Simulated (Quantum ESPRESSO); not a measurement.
## Rb$_{2}$YInI$_{6}$: field gradients at the nuclei

```yaml
crystal:
  lattice:
    - [0.00000, 6.36583, 6.36583]
    - [6.36583, 0.00000, 6.36583]
    - [6.36583, 6.36583, 0.00000]
  atoms:
    - { symbol: Rb, position: [0.75000, 0.75000, 0.75000] }
    - { symbol: Rb, position: [0.25000, 0.25000, 0.25000] }
    - { symbol: Y, position: [0.00000, 0.00000, 0.00000] }
    - { symbol: In, position: [0.50000, 0.50000, 0.50000] }
    - { symbol: I, position: [0.76206, 0.23794, 0.23794] }
    - { symbol: I, position: [0.23794, 0.76206, 0.76206] }
    - { symbol: I, position: [0.23794, 0.76206, 0.23794] }
    - { symbol: I, position: [0.76206, 0.23794, 0.76206] }
    - { symbol: I, position: [0.23794, 0.23794, 0.76206] }
    - { symbol: I, position: [0.76206, 0.76206, 0.23794] }
```
The geometry is a computed Materials Project entry, not a measured one. It is Rb2YInI6 in Fm-3m; whether this form has been observed was not checked. Stability against distortions was not tested. The run has no spin polarisation.

Computed: field gradients by PBE PAW (JTH datasets; density from pw.x of a modified build of Quantum ESPRESSO, gradients reconstructed from it by a script), 20 Ha, k-mesh 3×3×3 through Γ.

```tsv
site	site symmetry	Vzz (a.u.)	η_Q	∣C_Q∣ (MHz)
Rb (atoms 1, 2)	-43m	0	–	0 (⁸⁵Rb)
Y (atom 3)	m-3m	0	–	–
In (atom 4)	m-3m	0	–	0 (¹¹⁵In)
I (atoms 5, 6, 7, 8, 9, 10)	4mm	2.031	0.00	332 (¹²⁷I)
```

Quadrupole moments taken as inputs (sizes, barn, from the tables of PySCF and pymatgen): ⁸⁵Rb 0.276, ¹¹⁵In 0.77, ¹²⁷I 0.696.

Convention: |Vzz| is the largest principal value, η_Q = (Vxx − Vyy)/Vzz, |C_Q| = |eQVzz/h|. Cores are frozen. I had no test against all-electron runs. Spin–orbit coupling is left out, a limit on I.
